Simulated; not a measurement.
A series of runs on a sheet of MnP (2 atoms in the cell)

```
MnP
1.0
    3.77662     0.00000     0.00000
   -1.88831     3.27065     0.00000
    0.00000     0.00000    14.00000
Mn P
1 1
Direct
  0.66667   0.33333   0.50000
  0.33333   0.66667   0.50000
```
Moments meant for the start (each program seeds them in its own way; μB, in the order of the atoms Mn P): 4.0 0.0.

Base run A: the program with PBE, self-consistent single point.

Its settings: basis.ecutwfc = 420 eV; kpoints.mp_grid.grid = 7 7 1; hamiltonian.xc = pbe; hamiltonian.pseudopotentials = {kind: paw} (the program's default PAW files); magnetization.spin_polarized = true; scf.occupations.method = cold; scf.occupations.width = 0.1 eV.

The starting cell was generated: these elements placed on a structure prototype, without a prior relaxation; it need not be a known phase or ordering of this composition. With one magnetic atom in the cell only a parallel order is possible.

ΔF is the free energy per atom less that of run A. A dash stands where there is no value to compare (another energy zero or no entropy term, no result, no spin, no clean gap, or a mesh too coarse for one). 

These are the values that this program gave, and no reference: magnetic slabs can end in a higher state.

```tsv
run	change	ΔF (meV/atom)	size of the net moment (μB/atom)
A	base	0.00	1.74
B	magnetization.spin_polarized: true → default	378.3	–
C	parallel starting moments (0.2 0 μB)	0.00	1.74
D	parallel starting moments (1 0 μB)	0.00	1.74
E	parallel starting moments (6 0 μB)	0.00	1.74
F	non-collinear run, moments along x (4 0 μB); magnetization.spin_polarized: true → default; magnetization.noncollinear: default → true; spin_axis: default → 1 0 0	0.00	1.74
```

Run F against A: The free energy hardly moves (within 1 meV/atom) and the size of the net moment stays at 1.74 μB/atom.

Run B against A: The free energy rises by 378 meV/atom and the net moment of 1.74 μB/atom is absent without spin.

Keys are those of the program.
